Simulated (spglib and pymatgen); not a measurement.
```
CELL_PARAMETERS angstrom
      0.00000     3.88086     3.88086
      3.88086     0.00000     3.88086
      3.88086     3.88086     0.00000
ATOMIC_POSITIONS crystal
  Ce 0.00000 0.00000 0.00000
  Ce 0.25000 0.25000 0.25000
  Pt 0.12500 0.62500 0.62500
  Pt 0.62500 0.62500 0.12500
  Pt 0.62500 0.12500 0.62500
  Pt 0.62500 0.62500 0.62500
```

### Question
Give the reciprocal lattice vectors (with 2π) and the volume of the Brillouin zone.

### Answer
rows in 1/Å:
```
-0.8095   0.8095   0.8095
 0.8095  -0.8095   0.8095
 0.8095   0.8095  -0.8095
```

Zone volume 2.122 Å⁻³.

### Question
How many irreducible k-points remain of a Γ-centred 5×5×5 mesh, with time reversal?

### Answer
10 of 125.

Coordinates from mp-2109 of the Materials Project (computed, not measured). Worked out with spglib and pymatgen to 0.01 Å.
